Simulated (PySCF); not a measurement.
Gas-phase reaction: 3 CS₂ + 2 C₃H₆ (propylene) ⇌ S₆ + 3 C₃H₄ (allene)

Computed with PySCF (xtb for GFN2) and rigid-rotor harmonic-oscillator thermochemistry at 1 bar. † marks an energy on the PBE0/def2-TZVP geometry and frequencies; other levels use their own. CCSD(T) freezes the core. All species are closed-shell singlets. CCSD(T) isn't extrapolated to the basis-set limit. Warning, large T1 diagnostic: CS₂ (CCSD(T)/def2-SVP†).

```
level               ΔH°(298 K), kJ
------------------  --------------
CCSD(T)/def2-SVP†              488
GFN2-xTB                       ___
PBE0/def2-SVP†                 369
r2SCAN/def2-TZVP†              309
ωB97X-V/def2-TZVP†             ___
```

### Question
Some entries are withheld; supply them.

### Answer

- GFN2-xTB, ΔH°(298 K), kJ: 17
- ωB97X-V/def2-TZVP†, ΔH°(298 K), kJ: 252
